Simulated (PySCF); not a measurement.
Gas-phase reaction: SnH₂ + SnCl₄ ⇌ 2 SnHCl + 2 Cl

Energies from PySCF, thermal terms from the rigid-rotor harmonic-oscillator model, ideal gas at 1 bar. † marks an energy on the PBE0/def2-TZVP geometry and frequencies; other levels use their own. MP2 and CCSD(T) freeze the core. Open shells (unrestricted): Cl (multiplicity 2, electronic degeneracy 6); the rest are closed-shell singlets. Spin-orbit splitting is ignored; it lowers the true energy and changes the entropy of Cl. B3LYP is the form with VWN-RPA correlation. Sn: scalar-relativistic def2 core potential, no spin-orbit coupling. SnH₂, SnHCl: computed as isolated molecules; such fragments, hydroxides, amides, oligomers or adducts are transient or little studied in the gas. MP2 isn't extrapolated to the basis-set limit; its ΔH°(298 K) is 538.4 kJ in def2-SVP and 560.2 kJ in def2-TZVPP. CCSD(T) isn't extrapolated to the basis-set limit; its ΔH°(298 K) is 499.1 kJ in def2-SVP and 526.7 kJ in def2-TZVPP. The harmonic model lacks anharmonicity and excited electronic states, which grow with temperature; levels with a mode under 35 cm⁻¹ are left out. Soft modes under 120 cm⁻¹ make the harmonic entropy rough for SnCl₄.

```json
[
 {"level": "B3LYP/def2-TZVP†", "ΔE electronic, kJ": "486", "ΔH°(298 K), kJ": "481", "ΔS°(298 K), J/K": "287", "ΔG°(2500 K), kJ": "-214"},
 {"level": "CCSD(T)/def2-SVP†", "ΔE electronic, kJ": "503", "ΔH°(298 K), kJ": "499", "ΔS°(298 K), J/K": "287", "ΔG°(2500 K), kJ": "-197"},
 {"level": "HF/def2-TZVP†", "ΔE electronic, kJ": "391", "ΔH°(298 K), kJ": "387", "ΔS°(298 K), J/K": "287", "ΔG°(2500 K), kJ": "-309"},
 {"level": "MP2/def2-SVP†", "ΔE electronic, kJ": "543", "ΔH°(298 K), kJ": "538", "ΔS°(298 K), J/K": "287", "ΔG°(2500 K), kJ": "-157"},
 {"level": "PBE/def2-SVP", "ΔE electronic, kJ": "535", "ΔH°(298 K), kJ": "531", "ΔS°(298 K), J/K": "284", "ΔG°(2500 K), kJ": "-157"},
 {"level": "PBE/def2-TZVP†", "ΔE electronic, kJ": "534", "ΔH°(298 K), kJ": "530", "ΔS°(298 K), J/K": "287", "ΔG°(2500 K), kJ": "-166"},
 {"level": "PBE0/def2-SVP†", "ΔE electronic, kJ": "528", "ΔH°(298 K), kJ": "524", "ΔS°(298 K), J/K": "287", "ΔG°(2500 K), kJ": "-171"},
 {"level": "PBE0/def2-TZVP", "ΔE electronic, kJ": "538", "ΔH°(298 K), kJ": "534", "ΔS°(298 K), J/K": "287", "ΔG°(2500 K), kJ": "-162"},
 {"level": "ωB97M-V/def2-TZVP†", "ΔE electronic, kJ": "555", "ΔH°(298 K), kJ": "550", "ΔS°(298 K), J/K": "287", "ΔG°(2500 K), kJ": "-145"},
 {"level": "ωB97X-V/def2-TZVP†", "ΔE electronic, kJ": "557", "ΔH°(298 K), kJ": "553", "ΔS°(298 K), J/K": "287", "ΔG°(2500 K), kJ": "-143"}
]
```
ΔH° is lowest at HF/def2-TZVP† and highest at ωB97X-V/def2-TZVP†. No reference value is set beside these.
